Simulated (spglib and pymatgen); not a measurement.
Consider the following.

```
CELL_PARAMETERS angstrom
     -2.28700     2.28700     5.84348
      2.28700    -2.28700     5.84348
      2.28700     2.28700    -5.84348
ATOMIC_POSITIONS crystal
  Ba 0.00000 0.00000 0.00000
  In 0.75000 0.25000 0.50000
  In 0.25000 0.75000 0.50000
  Pt 0.38360 0.38360 0.00000
  Pt 0.61640 0.61640 0.00000
```

Q: Find the space group, the conventional cell and the occupied Wyckoff positions.

A: Tetragonal, point group 4/mmm, Pearson symbol tI10; the primitive cell holds 5 atoms. Sites, in one of the equivalent choices of origin:

Space group I4/mmm (No. 139); a = b = 4.574 Å, c = 11.687 Å, α = β = γ = 90.00°

```json
[
 {"atom": "Ba", "site": "2a", "symmetry": "4/mmm", "x": "0.0000", "y": "0.0000", "z": "0.0000"},
 {"atom": "In", "site": "4d", "symmetry": "-4m2", "x": "0.0000", "y": "0.5000", "z": "0.2500"},
 {"atom": "Pt", "site": "4e", "symmetry": "4mm", "x": "0.0000", "y": "0.0000", "z": "0.3836"}
]
```

Coordinates from mp-1214750 of the Materials Project (computed, not measured). (spglib and pymatgen; tolerance 0.01 Å.)
